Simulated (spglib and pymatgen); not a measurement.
Space group P4/n, origin choice 1 (No. 85); a = 6.585 Å, b = 6.585 Å, c = 4.200 Å, α = 90.00°, β = 90.00°, γ = 90.00°

| atom | site | symmetry | x | y | z |
|---|---|---|---|---|---|
| V | 2c | 4.. | 0.5000 | 0.0000 | 0.1602 |
| Mo | 2b | -4.. | 0.5000 | 0.5000 | 0.5000 |
| O | 8g | 1 | 0.4495 | 0.2862 | 0.2599 |
| O | 2c | 4.. | 0.0000 | 0.5000 | 0.2259 |

In the conventional cell, repeated periodically, the O atom at (0.0000, 0.5000, 0.2259) of the first cell is replaced by Sc; no atom relaxes.

Question: What space group results, and how do the sites split?

Answer: Tetragonal, point group 4 (order 4, from 8), Pearson symbol tP14. (No energy is implied.) Sites in one of the equivalent settings:

Space group P4 (No. 75); a = 6.585 Å, b = 6.585 Å, c = 4.200 Å, α = 90.00°, β = 90.00°, γ = 90.00°

| atom | site | symmetry | x | y | z |
|---|---|---|---|---|---|
| V | 1b | 4.. | 0.5000 | 0.5000 | 0.1602 |
| V | 1a | 4.. | 0.0000 | 0.0000 | 0.8398 |
| Mo | 2c | 2.. | 0.0000 | 0.5000 | 0.5000 |
| O | 4d | 1 | 0.2138 | 0.4495 | 0.2599 |
| O | 4d | 1 | 0.2862 | 0.0505 | 0.7401 |
| O | 1b | 4.. | 0.5000 | 0.5000 | 0.7741 |
| Sc | 1a | 4.. | 0.0000 | 0.0000 | 0.2259 |

Coordinates from mp-22006 of the Materials Project (computed, not measured). Analysis: spglib and pymatgen, 0.01 Å.
